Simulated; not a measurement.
DFT, PBE, plane waves, the program's default PAW files: AgSnF6, supercell, atoms displaced (from the phase in space group 2, mp-10809) (F24Ag4Sn4), 32 atoms. Basis and mesh were picked for this test and aren't claimed converged.

- cell: 10.23, 10.36, 5.63 Å; 65.5, 89.2, 60.9°
- distance to the nearest atom: 1.90 to 2.10 Å
- task: single point
- k mesh: 2×2×4
- hamiltonian.xc: pbe
- kind of files: paw
- scf.occupations.method: fermi_dirac
- scf.occupations.width: 0.05 eV
- output.forces: true
- binding of workers (--pin): off
- k-point pools (--kpoint-pools): 1
- memory maximum (--max-ram): 8GiB
- accuracy: medium (default)
- basis.precision: auto (default)
- basis.xc_grid: 2 (default)
- scf.mixing.algorithm: auto (default)
- scf.mixing.preconditioner: auto (default)
- scf.convergence.dr2_threshold: 4.61447e-07 (default)
- scf.lower_state_search: light (default)
- k-points after symmetry: 12
- bands at the start: 182
- electrons: 300
- plane waves at Γ: 9049
- cutoff (eV): 420
- FFT grid: 72×72×40
- symmetry operations: 1

One run each.

All on 4 threads. Base settings, kept where nothing else is said: scf.eigensolver.kind = auto (default), scf.eigensolver.mixed_precision = false (default), scf.eigensolver.cushion = auto (default), scf.eigensolver.full_accuracy = false (default), scf.algorithm = auto (default) (scf.eigensolver.max_subspace_factor, scf.eigensolver.real_solve not set). The settings tried:
- scf.eigensolver.full_accuracy = true
- scf.eigensolver.kind = davidson, scf.eigensolver.max_subspace_factor = 6
- scf.eigensolver.mixed_precision = true
- the base settings
- scf.algorithm = density_mixing
- scf.eigensolver.kind = davidson, scf.eigensolver.mixed_precision = true
- scf.eigensolver.kind = davidson, scf.eigensolver.cushion = true
- scf.algorithm = direct_min
- scf.eigensolver.real_solve = false
- scf.eigensolver.kind = davidson
- scf.eigensolver.kind = davidson, scf.eigensolver.max_subspace_factor = 2

Name the extremes by applications of H to a band: fewest, most, and any that don't converge.

Fewest applications of H to a band, with those close behind: scf.eigensolver.real_solve = false (52201); the base settings (52335); scf.algorithm = density_mixing (52335). Most among those that reach the base run's result: scf.algorithm = direct_min (174086). All converged.

```tsv
setting	applications of H to a band	SCF iterations (all cycles of the run, searches included)	end
scf.eigensolver.real_solve = false	52201	16	converged
the base settings	52335	16	converged
scf.algorithm = density_mixing	52335	16	converged
scf.eigensolver.kind = davidson, scf.eigensolver.max_subspace_factor = 6	79644	16	converged
scf.eigensolver.kind = davidson, scf.eigensolver.mixed_precision = true	81070	16	converged
scf.eigensolver.mixed_precision = true	81070	16	converged
scf.eigensolver.kind = davidson	81100	16	converged
scf.eigensolver.kind = davidson, scf.eigensolver.cushion = true	84956	15	converged
scf.eigensolver.kind = davidson, scf.eigensolver.max_subspace_factor = 2	84967	16	converged
scf.eigensolver.full_accuracy = true	139447	16	converged
scf.algorithm = direct_min	174086	7	converged
```

An iteration's cost differs between solvers, so these counts don't give the time.

Keys are those of the program.
